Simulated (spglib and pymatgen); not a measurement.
Given:

```xyz
10
Lattice="0.0000 4.6457 4.6457 4.6457 0.0000 4.6457 4.6457 4.6457 0.0000" Properties=species:S:1:pos:R:3 pbc="T T T"
Cs     2.3228     2.3228     2.3228
Cs     6.9685     6.9685     6.9685
Na     4.6457     4.6457     4.6457
Sm     0.0000     0.0000     0.0000
F      2.2533     4.6457     4.6457
F      7.0381     4.6457     4.6457
F      4.6457     2.2533     4.6457
F      4.6457     7.0381     4.6457
F      4.6457     4.6457     2.2533
F      4.6457     4.6457     7.0381
```

Task: Determine the space group and list the independent atoms.

Result: Cubic, point group m-3m, Pearson symbol cF40; the primitive cell holds 10 atoms. Sites, in one of the equivalent choices of origin:

Space group Fm-3m (No. 225); a = b = c = 9.2914 Å, α = β = γ = 90.00°

```json
[
 {"atom": "Cs", "site": "8c", "symmetry": "-43m", "x": "0.2500", "y": "0.2500", "z": "0.2500"},
 {"atom": "Na", "site": "4b", "symmetry": "m-3m", "x": "0.5000", "y": "0.5000", "z": "0.5000"},
 {"atom": "Sm", "site": "4a", "symmetry": "m-3m", "x": "0.0000", "y": "0.0000", "z": "0.0000"},
 {"atom": "F", "site": "24e", "symmetry": "4m.m", "x": "0.0000", "y": "0.0000", "z": "0.2425"}
]
```

Coordinates from mp-1205868 of the Materials Project (computed, not measured). By spglib and pymatgen, symprec 0.01 Å.
